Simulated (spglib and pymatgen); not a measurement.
Consider the following.

```cif
data_Al4Sr2
_chemical_formula_sum 'Sr2 Al4'
_space_group_name_H-M_alt 'P 1'
_space_group_IT_number 1
_cell_length_a 5.83893
_cell_length_b 5.83893
_cell_length_c 5.83893
_cell_angle_alpha 60.000
_cell_angle_beta 60.000
_cell_angle_gamma 60.000
loop_
_space_group_symop_operation_xyz
  'x, y, z'
loop_
_atom_site_label
_atom_site_type_symbol
_atom_site_fract_x
_atom_site_fract_y
_atom_site_fract_z
_atom_site_occupancy
Sr1 Sr 0.50000 0.50000 0.50000 1
Sr2 Sr 0.75000 0.75000 0.75000 1
Al1 Al 0.12500 0.12500 0.12500 1
Al2 Al 0.62500 0.12500 0.12500 1
Al3 Al 0.12500 0.12500 0.62500 1
Al4 Al 0.12500 0.62500 0.12500 1
```

Q: What is the symmetry of this crystal? Give space group, standard cell and sites.

A: Cubic, point group m-3m, Pearson symbol cF24, cubic Laves (MgCu2 type) structure; the primitive cell holds 6 atoms. Sites, in one of the equivalent choices of origin:

Space group Fd-3m, origin choice 1 (No. 227); a = b = c = 8.2575 Å, α = β = γ = 90.00°

```tsv
atom	site	symmetry	x	y	z
Sr	8a	-43m	0.0000	0.0000	0.0000
Al	16d	.-3m	0.6250	0.6250	0.6250
```

Structure: Materials Project mp-1638, relaxed with DFT. Analysis: spglib and pymatgen, 0.01 Å.
